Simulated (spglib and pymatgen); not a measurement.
Space group P6₃/mmc (No. 194); a = b = 4.2029 Å, c = 5.4202 Å, α = β = 90.00°, γ = 120.00°

```csv
atom,site,symmetry,x,y,z
Li,2d,-6m2,0.6667,0.3333,0.2500
Ga,2c,-6m2,0.3333,0.6667,0.2500
Pt,2a,-3m.,0.0000,0.0000,0.0000
```

Describe the stacking of atomic layers parallel to (001) and the surface mesh of an ideal cut.

Surface mesh 4.203 Å × 4.203 Å, angle 120.0°, area 15.30 Å². The stacking repeats (up to a lateral shift) every 5.420 Å. Layers (atoms within 0.1 Å grouped), per mesh:

| layer | height (Å) | atoms | gap to next (Å) |
|---|---|---|---|
| 1 | 0.00 | Pt | 1.36 |
| 2 | 1.36 | Ga Li | 1.36 |
| 3 | 2.71 | Pt | 1.36 |
| 4 | 4.07 | Ga Li | 1.36 |

The structure is the DFT-relaxed one (GGA, GGA+U or r2SCAN) of Materials Project entry mp-1207369. Worked out with spglib and pymatgen to 0.01 Å.
